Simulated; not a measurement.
**Habitual settings against a tight run: GaAgSnSe4 (I-4, 7 atoms in the cell)**

Self-consistent single point.

```xyz
7
Lattice="-2.9509 2.9509 5.3605 2.9509 -2.9509 5.3605 2.9509 2.9509 -5.3605" Properties=species:S:1:pos:R:3 pbc="T T T"
Ga     0.0000     0.0000     5.3605
Ag     2.9509     0.0000     2.6803
Sn     0.0000     2.9509     2.6803
Se     1.4397     1.5135     4.1883
Se     1.5135    -1.4397     6.5328
Se     1.5112     1.4375    -1.1722
Se     1.4375     4.3906     1.1722
```

Level of theory: LDA (PW92), default PAW files made with PBE (plane waves).

Base settings: basis.ecutwfc = 420 eV; kpoints.mp_grid.grid = 5 5 5; hamiltonian.xc = lda; hamiltonian.pseudopotentials = {kind: paw} (the program's default PAW files); scf.occupations.method = gaussian; scf.occupations.width = 0.01 eV.

Tight run (finer mesh or higher cutoff; not a proven limit): basis.ecutwfc: 420 eV → 590 eV; kpoints.mp_grid.grid: 5 5 5 → 7 7 7; scf.convergence.dr2_threshold: default (1e-07 eV) → 1e-09 eV. It gave top of the valence band (on the code's own zero) 6.79 eV; gap on the k-point mesh 0.85 eV; pressure -0.77 GPa; largest force (vector length) 0.333 eV/Å.

Quick runs, as changes from the base:
- A: the base itself
- B: basis.ecutwfc: 420 eV → 250 eV; kpoints.mp_grid.grid: 5 5 5 → 6 6 6; kpoints.mp_grid.shift: default → 0.5 0.5 0.5
- C: basis.ecutwfc: 420 eV → 210 eV; kpoints.mp_grid.grid: 5 5 5 → 4 4 4; scf.convergence.dr2_threshold: default (1e-07 eV) → 0.001 eV
- D: basis.ecutwfc: 420 eV → 295 eV; kpoints.mp_grid.grid: 5 5 5 → 4 4 4; scf.occupations.method: gaussian → methfessel_paxton; scf.occupations.width: 0.01 eV → 0.2 eV
- E: basis.ecutwfc: 420 eV → 335 eV; kpoints.mp_grid.grid: 5 5 5 → 2 2 2

Gaps are read on each run's own mesh, which may miss the band edges.

The count of work is k-points × plane waves × bands × iterations; it is no time. 

Pressures in the table are the program's without its Pulay estimate, at a fixed set of plane waves; the tight run's value above holds the estimate.

The starting cell comes from a database of computed structures (which also holds hypothetical and non-ambient phases and stackings), without a prior relaxation at this level. Its lattice was rescaled by a random factor within 2.5 % of one.

| run | energy less tight (meV/atom) | pressure less tight (GPa) | largest miss in a force vector (eV/Å) | gap on the mesh less tight (eV) | count of work / tight |
|---|---|---|---|---|---|
| A | 1.3 | -0.02 | 0.001 | 0.000 | 0.19 |
| B | 672.3 | -29.80 | 0.081 | 0.239 | 0.15 |
| C | 3469.0 | -110.26 | 0.159 | -0.006 | 0.034 |
| D | 76.3 | -4.63 | 0.016 | 0.002 | 0.076 |
| E | 33.1 | -0.44 | 0.056 | -0.011 | 0.023 |

Among the runs at the tight run's level, the energy misses run from 1.3 to 3469.0 meV/atom.

Left out of this page: 2 runs of the series outside the window shown, repeating another row's setting, or not comparable.

Keys are those of the program.
